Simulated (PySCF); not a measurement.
Gas-phase reaction: 2 SiHCl + SiCl2 = 2 SiH + SiCl4

Energies from PySCF, thermal terms from the rigid-rotor harmonic-oscillator model, ideal gas at 1 bar. † marks an energy on the PBE0/def2-TZVP geometry and frequencies. CCSD(T) freezes the core. Open shells (unrestricted): SiH (multiplicity 2); the rest are closed-shell singlets. Spin-orbit splitting is ignored; it lowers the true energy and changes the entropy of SiH. B3LYP is the form with VWN-RPA correlation. SiHCl: computed as isolated molecules; such fragments, hydroxides, amides, oligomers or adducts are transient or little studied in the gas. CCSD(T) isn't extrapolated to the basis-set limit. Warning, large T1 diagnostic: SiH (CCSD(T)/def2-TZVPP†).

CCSD(T)/def2-TZVPP† gives ΔH°(298 K) = 119 kJ.

Task: What do ωB97M-V/def2-TZVP†, B3LYP/def2-TZVP†, ωB97X-V/def2-TZVP† give?

Result: ωB97M-V/def2-TZVP†: 151 kJ; B3LYP/def2-TZVP†: 153 kJ; ωB97X-V/def2-TZVP†: 120 kJ. For scale, ΔH°(298 K) is 119 kJ at this level, 151 kJ at ωB97M-V/def2-TZVP†, and runs from 37 to 286 kJ over the 20 levels computed.
